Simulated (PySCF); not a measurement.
Gas-phase reaction: CHF₂ = CF₂ + H

Computed with PySCF and rigid-rotor harmonic-oscillator thermochemistry at 1 bar. † marks an energy on the PBE0/def2-TZVP geometry and frequencies; other levels use their own. 6-31G* has spherical d functions here. Open shells (unrestricted): CHF₂ (multiplicity 2), H (multiplicity 2); the rest are closed-shell singlets. B3LYP is the form with VWN-RPA correlation. CHF₂: computed as isolated molecules; such fragments, hydroxides, amides, oligomers or adducts are transient or little studied in the gas.

B3LYP/def2-TZVP† gives ΔH°(298 K) = 280 kJ.

Problem. What do B3LYP/6-31G*, r2SCAN/def2-TZVP†, PBE0/def2-SVP† give?

Solution. B3LYP/6-31G*: 278 kJ; r2SCAN/def2-TZVP†: 291 kJ; PBE0/def2-SVP†: 289 kJ. For scale, ΔH°(298 K) is 280 kJ at this level, 258 kJ at ωB97M-V/def2-TZVP†, and runs from 246 to 354 kJ over the 20 levels computed.
